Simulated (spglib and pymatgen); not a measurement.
# LuTe$_{2}$ in P4/nmm

```cif
data_Lu2Te4
_chemical_formula_sum 'Lu2 Te4'
_space_group_name_H-M_alt 'P4/nmm :1'
_space_group_IT_number 129
_space_group_name_Hall 'P 4ab 2ab -1ab'
_cell_length_a 4.41590
_cell_length_b 4.41590
_cell_length_c 8.71555
_cell_angle_alpha 90.000
_cell_angle_beta 90.000
_cell_angle_gamma 90.000
loop_
_space_group_symop_operation_xyz
  'x, y, z'
  '-y+1/2, x+1/2, z'
  '-x, -y, z'
  'y+1/2, -x+1/2, z'
  'x+1/2, -y+1/2, -z'
  '-y, -x, -z'
  '-x+1/2, y+1/2, -z'
  'y, x, -z'
  '-x+1/2, -y+1/2, -z'
  'y, -x, -z'
  'x+1/2, y+1/2, -z'
  '-y, x, -z'
  '-x, y, z'
  'y+1/2, x+1/2, z'
  'x, -y, z'
  '-y+1/2, -x+1/2, z'
loop_
_atom_site_label
_atom_site_type_symbol
_atom_site_symmetry_multiplicity
_atom_site_Wyckoff_symbol
_atom_site_fract_x
_atom_site_fract_y
_atom_site_fract_z
_atom_site_occupancy
Lu1 Lu 2 c 0.00000 0.50000 0.27084 1
Te1 Te 2 a 0.00000 0.00000 0.00000 1
Te2 Te 2 c 0.50000 0.00000 0.37239 1
```

Decompose the zone-centre vibrations into irreducible representations and say which are IR or Raman active.

Point group 4/mmm, 6 atoms in the primitive cell, 18 modes. Γ = 2A1g + B1g + 3Eg + 3A2u + 3Eu. Acoustic: A2u + Eu. IR active: 2A2u + 2Eu. Raman active: 2A1g + B1g + 3Eg. Silent: none. (Labels as in phonopy's character tables, standard setting.)

Which tensor components does the point group allow?

Point group: 4/mmm
Centre of inversion: yes
Chiral (Sohncke) group: no
Spontaneous polarisation: forbidden
Dielectric tensor: 2 independent; non-zero ε11, ε22, ε33
Piezoelectric tensor: all zero
Elastic tensor: 6 independent; non-zero C11, C12, C13, C22, C23, C33, C44, C55, C66

(Cartesian frame: a along x, b in the xy plane; Voigt indices.)

Structure: Materials Project mp-973750, relaxed with DFT. (spglib and pymatgen; tolerance 0.01 Å.)
